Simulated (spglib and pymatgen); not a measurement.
Total pair distribution g(r) of the ideal crystal, all pairs weighted alike, broadened by a Gaussian of σ = 0.08 Å:

```
r (Å) | g(r)
      1.5 |  0.00
      1.6 | # 0.09
      1.7 | ########### 0.80
      1.8 | ####################### 1.65
      1.9 | ################ 1.18
      2.0 | ######## 0.56
      2.1 | # 0.10
      2.2 |  0.00
      2.3 |  0.00
      2.4 | # 0.06
      2.5 | ######## 0.55
      2.6 | ####################### 1.68
      2.7 | ############################# 2.07
      2.8 | ################## 1.32
      2.9 | ######### 0.68
      3.0 | ####### 0.49
      3.1 | ################# 1.23
      3.2 | ############################## 2.17
      3.3 | ############################ 2.03
      3.4 | ################## 1.28
      3.5 | ######### 0.68
      3.6 | ######## 0.61
      3.7 | ################ 1.16
      3.8 | ####################### 1.69
      3.9 | ############# 0.96
      4.0 | #### 0.32
      4.1 | ##### 0.38
      4.2 | ################ 1.16
      4.3 | ##################### 1.52
      4.4 | ############# 0.95
      4.5 | ###### 0.45
      4.6 | #### 0.32
      4.7 | ########## 0.73
      4.8 | ############# 0.92
      4.9 | ############ 0.85
      5.0 | ################## 1.31
      5.1 | ###################### 1.62
      5.2 | #################### 1.41
      5.3 | ############# 0.97
      5.4 | ########## 0.70
      5.5 | ######### 0.67
      5.6 | ################## 1.27
      5.7 | ############################ 1.99
      5.8 | ################## 1.27
      5.9 | ###### 0.45
      6.0 | ####### 0.53
```

Problem. To which candidate does the pair distribution belong?
A. K3Co(NO2)6, Fm-3 (No. 202), a = b = c = 10.6879 Å, α = β = γ = 90.00°
B. K4Rb2Co2O5, P4₂/mnm (No. 136), a = b = 6.7019 Å, c = 11.6754 Å, α = β = γ = 90.00°
C. K2V2CoO7, P-42₁m (No. 113), a = b = 8.5861 Å, c = 5.7129 Å, α = β = γ = 90.00°
D. K2Rb4Fe2O5, C2/m (No. 12), a = 6.9972 Å, b = 12.0351 Å, c = 6.9776 Å, α = γ = 90.00°, β = 90.10°

Solution. B, K4Rb2Co2O5, P4₂/mnm (No. 136), a = b = 6.7019 Å, c = 11.6754 Å, α = β = γ = 90.00°

Other candidates: K2V2CoO7, DFT-relaxed, Materials Project mp-1190373; K2Rb4Fe2O5, DFT-relaxed, Materials Project mp-1211726; K3Co(NO2)6, DFT-relaxed, Materials Project mp-20299.

The structure is the DFT-relaxed one (GGA, GGA+U or r2SCAN) of Materials Project entry mp-17522. By spglib and pymatgen, symprec 0.01 Å.
